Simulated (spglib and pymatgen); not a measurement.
## CsB3H8 structure problem

```
CELL_PARAMETERS angstrom
      9.49762     0.00000     0.00000
      0.00000     4.43672     3.80877
      0.00000    -4.43672     3.80877
ATOMIC_POSITIONS crystal
  Cs 0.75000 0.17600 0.82680
  Cs 0.25000 0.82680 0.17600
  B  0.84460 0.77250 0.22030
  B  0.15540 0.22030 0.77250
  B  0.65540 0.77250 0.22030
  B  0.34460 0.22030 0.77250
  B  0.75000 0.60510 0.39470
  B  0.25000 0.39470 0.60510
  H  0.61240 0.96560 0.29380
  H  0.38760 0.29380 0.96560
  H  0.88760 0.96560 0.29380
  H  0.11240 0.29380 0.96560
  H  0.61250 0.68990 0.02990
  H  0.38750 0.02990 0.68990
  H  0.88750 0.68990 0.02990
  H  0.11250 0.02990 0.68990
  H  0.75000 0.39760 0.33800
  H  0.25000 0.33800 0.39760
  H  0.75000 0.66650 0.60290
  H  0.25000 0.60290 0.66650
  H  0.59940 0.64620 0.35300
  H  0.40060 0.35300 0.64620
  H  0.90060 0.64620 0.35300
  H  0.09940 0.35300 0.64620
```

Problem. Compute the reciprocal basis b1, b2, b3 (a_i·b_j = 2π δ_ij).

Solution. rows in 1/Å:
```
 0.6616   0.0000   0.0000
 0.0000   0.7081   0.8248
 0.0000  -0.7081   0.8248
```

Zone volume 0.7728 Å⁻³.

Problem. How many irreducible k-points remain of a Γ-centred 4×4×4 mesh, with time reversal?

Solution. 21 of 64.

Coordinates from mp-1191955 of the Materials Project (computed, not measured). (spglib and pymatgen; tolerance 0.01 Å.)
